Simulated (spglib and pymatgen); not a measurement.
Space group P4/mbm (No. 127); a = b = 8.807 Å, c = 6.352 Å, α = β = γ = 90.00°

| atom | site | symmetry | x | y | z |
|---|---|---|---|---|---|
| Er | 4g | m.2m | 0.1827 | 0.3173 | 0.0000 |
| Ga | 16l | 1 | 0.2069 | 0.0610 | 0.2932 |
| Ga | 4f | 2.mm | 0.0000 | 0.5000 | 0.2840 |
| Os | 4h | m.2m | 0.1787 | 0.3213 | 0.5000 |
| Os | 2a | 4/m.. | 0.0000 | 0.0000 | 0.0000 |

Question: What layers does a cut along (001) meet, and what is the surface unit cell?

Answer: Surface mesh 8.807 Å × 8.807 Å, angle 90.0°, area 77.55 Å². The stacking repeats (up to a lateral shift) every 6.352 Å. Layers (atoms within 0.1 Å grouped), per mesh:

```csv
layer,height (Å),atoms,gap to next (Å)
1,0.05,Ga10,1.33
2,1.37,Os4,1.33
3,2.70,Ga10,1.85
4,4.55,Er4 Os2,1.85
```

Coordinates from mp-647247 of the Materials Project (computed, not measured). Worked out with spglib and pymatgen to 0.01 Å.
